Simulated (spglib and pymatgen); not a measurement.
## Lu5(In2Pt)2 in Pbam

Space group Pbam (No. 55); a = 7.889 Å, b = 17.827 Å, c = 3.577 Å, α = β = γ = 90.00°

```json
[
 {"atom": "Lu", "site": "4g", "symmetry": "..m", "x": "0.1150", "y": "0.4153", "z": "0.0000"},
 {"atom": "Lu", "site": "4g", "symmetry": "..m", "x": "0.2450", "y": "0.2211", "z": "0.0000"},
 {"atom": "Lu", "site": "2a", "symmetry": "..2/m", "x": "0.0000", "y": "0.0000", "z": "0.0000"},
 {"atom": "In", "site": "4h", "symmetry": "..m", "x": "0.4251", "y": "0.3524", "z": "0.5000"},
 {"atom": "In", "site": "4h", "symmetry": "..m", "x": "0.2903", "y": "0.0663", "z": "0.5000"},
 {"atom": "Pt", "site": "4h", "symmetry": "..m", "x": "0.0279", "y": "0.3039", "z": "0.5000"}
]
```

**Question.** How many optical modes are there at Γ, of which symmetry, and which show in IR and Raman spectra?

**Answer.** Point group mmm, 22 atoms in the primitive cell, 66 modes. Γ = 10Ag + 10B1g + 5B2g + 5B3g + 6Au + 6B1u + 12B2u + 12B3u. Acoustic: B1u + B2u + B3u. IR active: 5B1u + 11B2u + 11B3u. Raman active: 10Ag + 10B1g + 5B2g + 5B3g. Silent: 6Au. (Labels as in phonopy's character tables, standard setting.)

Structure: Materials Project mp-1210805, relaxed with DFT. By spglib and pymatgen, symprec 0.01 Å.
